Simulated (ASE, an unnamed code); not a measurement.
Si, cell Si64, brought to this temperature after a much hotter stage, target 2110 K and zero pressure, same cell contents at two levels. Level A: ASE with the machine-learned potential CHGNet 0.3.0, 6.0 ps [in the run: it was liquid; mean temperature 2120 K (target 2110 K)]. Level B: PBE run with the unnamed code, 6.0 ps; it ended at a mean pressure of 0.5 ± 0.1 GPa and 2185 K.

The cell was prepared with CHGNet: melt: 1200 steps of 1.5 fs, 2867 K, NVT (Langevin); cool: 300 steps of 1.5 fs, 2867 to 2110 K, NVT (Langevin); cool: 600 steps of 2.0 fs, 2110 K, Langevin with a Berendsen-type barostat every 10 steps; settle: 1200 steps of 2.0 fs, 2110 K, Langevin with a Berendsen-type barostat every 10 steps; hold: 300 steps, 2110 K, NVT (Langevin) at the mean cell. DFT then ran 330 Langevin steps, with the cell rescaled towards the target pressure between stages. The cell wasn't fully relaxed to the target pressure: the run's mean is 0.5 GPa. On the run's last frame a denser k-mesh moved the forces by 0.086 eV/Å rms, the static pressure by 0.05 GPa and the free energy by 5 meV/atom, which is about how far such values are converged. Warnings of the run: stress scf threshold loose, symmetry auto disabled.

volume per atom: 19.9 Å³
density: 2.35 g/cm³
first peak of g(r): 2.44 Å, height 2.1
first minimum of g(r): near 3.3 Å
coordination of Si (to each level's first minimum): 7.0 (7-fold 29 %, 6-fold 23 %, 8-fold 21 %)
Si-Si-Si angle: mean 98°, spread 33°, most frequent near 56°
state: all species diffuse (liquid)
diffusion coefficient of Si (no finite-size correction): 36 × 10⁻⁵ cm²/s (± 7)
mean vibrational (phonon) frequency: 5.0 THz

Q: How do these numbers change at the level level B?

A: 
The volume per atom is 19.2 Å³, the density is 2.43 g/cm³ and the first peak of g(r) is 2.46 Å, height 2.0. The first minimum of g(r) is near 3.3 Å and the coordination of Si (to each level's first minimum) comes out as 7.6 (8-fold 27 %, 7-fold 27 %, 9-fold 17 %). The Si-Si-Si angle is mean 98°, spread 33°, most frequent near 56°. The state is all species diffuse (liquid). The diffusion coefficient of Si (no finite-size correction) comes out as 41 × 10⁻⁵ cm²/s (± 2) and the mean vibrational (phonon) frequency comes out as 4.9 THz.
